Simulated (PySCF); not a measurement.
Gas-phase reaction: 2 Al(CH3)F2 = AlF3 + CH + CH2F + AlH3

Computed with PySCF and rigid-rotor harmonic-oscillator thermochemistry at 1 bar. † marks an energy on the PBE0/def2-TZVP geometry and frequencies; other levels use their own. Open shells (unrestricted): CH (multiplicity 2, electronic degeneracy 4), CH2F (multiplicity 2); the rest are closed-shell singlets. Spin-orbit splitting is ignored; it lowers the true energy and changes the entropy of CH. B3LYP is the form with VWN-RPA correlation. Methyl groups turn as free rotors in Al(CH3)F2. Al(CH3)F2, CH2F, AlH3: computed as isolated molecules; such fragments, hydroxides, amides, oligomers or adducts are transient or little studied in the gas. The harmonic model lacks anharmonicity and excited electronic states, which grow with temperature; levels with a mode under 35 cm⁻¹ are left out. Warning, spin contamination: CH (B3LYP/def2-TZVP†, M06-2X/def2-TZVP†, PBE/def2-SVP, ωB97M-V/def2-TZVP†, ωB97X-V/def2-TZVP†).

ΔH° and ΔS° at 298 K: B3LYP/def2-TZVP† 1134 kJ, 284 J/K; M06-2X/def2-TZVP† 1195 kJ, 284 J/K; PBE/def2-SVP 1190 kJ, 284 J/K; ωB97M-V/def2-TZVP† 1173 kJ, 284 J/K; ωB97X-V/def2-TZVP† 1162 kJ, 284 J/K.

Question: With the heat capacities included, give log10 K (1 bar) at 600, 1200, 1400, 1800, 2000 K from B3LYP/def2-TZVP†, M06-2X/def2-TZVP†, PBE/def2-SVP, ωB97M-V/def2-TZVP†, ωB97X-V/def2-TZVP†.

Answer: 
```tsv
T (K)	B3LYP/def2-TZVP†	M06-2X/def2-TZVP†	PBE/def2-SVP	ωB97M-V/def2-TZVP†	ωB97X-V/def2-TZVP†
600	-83.8	-89.0	-88.6	-87.1	-86.2
1200	-34.3	-36.9	-36.7	-35.9	-35.5
1400	-27.2	-29.4	-29.3	-28.6	-28.2
1800	-17.8	-19.6	-19.5	-18.9	-18.6
2000	-14.5	-16.1	-16.0	-15.5	-15.3
```
